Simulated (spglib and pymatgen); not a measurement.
## Er2Ge2Ru in C2/m

Space group C2/m (No. 12); a = 10.617 Å, b = 4.252 Å, c = 10.036 Å, α = γ = 90.00°, β = 118.09°

| atom | site | symmetry | x | y | z |
|---|---|---|---|---|---|
| Er | 4i | m | 0.0003 | 0.0000 | 0.3278 |
| Er | 4i | m | 0.1835 | 0.0000 | 0.1124 |
| Ge | 4i | m | 0.3562 | 0.0000 | 0.4356 |
| Ge | 4i | m | 0.4861 | 0.0000 | 0.1235 |
| Ru | 4i | m | 0.2701 | 0.0000 | 0.6292 |

Task: List all atoms of the conventional cell.

Result: 20 atoms, in fractional coordinates:

```tsv
atom	x	y	z
Er	0.0003	0.0000	0.3278
Er	0.4997	0.5000	0.6722
Er	0.5003	0.5000	0.3278
Er	0.9997	0.0000	0.6722
Er	0.1835	0.0000	0.1124
Er	0.3165	0.5000	0.8876
Er	0.6835	0.5000	0.1124
Er	0.8165	0.0000	0.8876
Ge	0.1438	0.5000	0.5644
Ge	0.3562	0.0000	0.4356
Ge	0.6438	0.0000	0.5644
Ge	0.8562	0.5000	0.4356
Ge	0.0139	0.5000	0.8765
Ge	0.4861	0.0000	0.1235
Ge	0.5139	0.0000	0.8765
Ge	0.9861	0.5000	0.1235
Ru	0.2299	0.5000	0.3708
Ru	0.2701	0.0000	0.6292
Ru	0.7299	0.0000	0.3708
Ru	0.7701	0.5000	0.6292
```

Coordinates from mp-1205564 of the Materials Project (computed, not measured). (spglib and pymatgen; tolerance 0.01 Å.)
